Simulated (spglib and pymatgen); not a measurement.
```cif
data_Al4Ga4Tm4
_chemical_formula_sum 'Tm4 Al4 Ga4'
_space_group_name_H-M_alt 'C2/m'
_space_group_IT_number 12
_space_group_name_Hall '-C 2y'
_cell_length_a 10.46669
_cell_length_b 4.22488
_cell_length_c 6.92833
_cell_angle_alpha 90.000
_cell_angle_beta 129.496
_cell_angle_gamma 90.000
loop_
_space_group_symop_operation_xyz
  'x, y, z'
  '-x, -y, -z'
  '-x, y, -z'
  'x, -y, z'
  'x+1/2, y+1/2, z'
  '-x+1/2, -y+1/2, -z'
  '-x+1/2, y+1/2, -z'
  'x+1/2, -y+1/2, z'
loop_
_atom_site_label
_atom_site_type_symbol
_atom_site_symmetry_multiplicity
_atom_site_Wyckoff_symbol
_atom_site_fract_x
_atom_site_fract_y
_atom_site_fract_z
_atom_site_occupancy
Tm1 Tm 4 i 0.44058 0.00000 0.18659 1
Al1 Al 4 i 0.16293 0.00000 0.60096 1
Ga1 Ga 4 i 0.16130 0.00000 0.20377 1
```

Problem. Do the factor-group analysis of the Γ-point phonons.

Solution. Point group 2/m, 6 atoms in the primitive cell, 18 modes. Γ = 6Ag + 3Bg + 3Au + 6Bu. Acoustic: Au + 2Bu. IR active: 2Au + 4Bu. Raman active: 6Ag + 3Bg. Silent: none. (Labels as in phonopy's character tables, standard setting.)

Structure: Materials Project mp-1216557, relaxed with DFT. By spglib and pymatgen, symprec 0.01 Å.
